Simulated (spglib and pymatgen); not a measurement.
Space group Cmcm (No. 63); a = 4.2648 Å, b = 16.9931 Å, c = 4.0412 Å, α = β = γ = 90.00°

```json
[
 {"atom": "Gd", "site": "4c", "symmetry": "m2m", "x": "0.0000", "y": "0.4037", "z": "0.2500"},
 {"atom": "Sn", "site": "4c", "symmetry": "m2m", "x": "0.0000", "y": "0.2417", "z": "0.7500"},
 {"atom": "Ge", "site": "4c", "symmetry": "m2m", "x": "0.0000", "y": "0.0485", "z": "0.2500"}
]
```

All Ge atoms are moved by 0.15 Å along [010], the rest is kept.

Q: Which space group has the crystal after this change?

A: Orthorhombic, point group mm2 (order 4, from 8), Pearson symbol oS12. (No energy is implied.) Sites in one of the equivalent settings:

Space group Amm2 (No. 38); a = 4.041 Å, b = 4.265 Å, c = 16.993 Å, α = 90.00°, β = 90.00°, γ = 90.00°

```
atom  site  symmetry       x       y       z
----  ----  --------  ------  ------  ------
Gd      2b       mm2  0.5000  0.5000  0.0963
Gd      2a       mm2  0.0000  0.0000  0.4037
Sn      2b       mm2  0.5000  0.5000  0.7417
Sn      2a       mm2  0.0000  0.0000  0.7583
Ge      2b       mm2  0.5000  0.5000  0.4603
Ge      2a       mm2  0.0000  0.0000  0.0573
```

Coordinates from mp-1206580 of the Materials Project (computed, not measured). (spglib and pymatgen; tolerance 0.01 Å.)
